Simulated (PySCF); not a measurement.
Gas-phase reaction: 3 BHCl2 + B → BH3 + 3 BCl2

Energies from PySCF, thermal terms from the rigid-rotor harmonic-oscillator model, ideal gas at 1 bar. † marks an energy on the PBE0/def2-TZVP geometry and frequencies; other levels use their own. 6-31G* has spherical d functions here. Open shells (unrestricted): B (multiplicity 2), BCl2 (multiplicity 2); the rest are closed-shell singlets. Spin-orbit splitting is ignored; it lowers the true energy and changes the entropy of B.

HF/6-31G* gives ΔH°(298 K) = 128 kJ.

**Question.** What do PBE0/def2-QZVP†, HF/def2-TZVP†, PBE0/def2-TZVP give?

**Answer.** PBE0/def2-QZVP†: 141 kJ; HF/def2-TZVP†: 128 kJ; PBE0/def2-TZVP: 142 kJ. For scale, ΔH°(298 K) is 128 kJ at this level, 199 kJ at ωB97M-V/def2-TZVP†, and runs from -22 to 200 kJ over the 20 levels computed († marks an energy on the PBE0/def2-TZVP geometry).
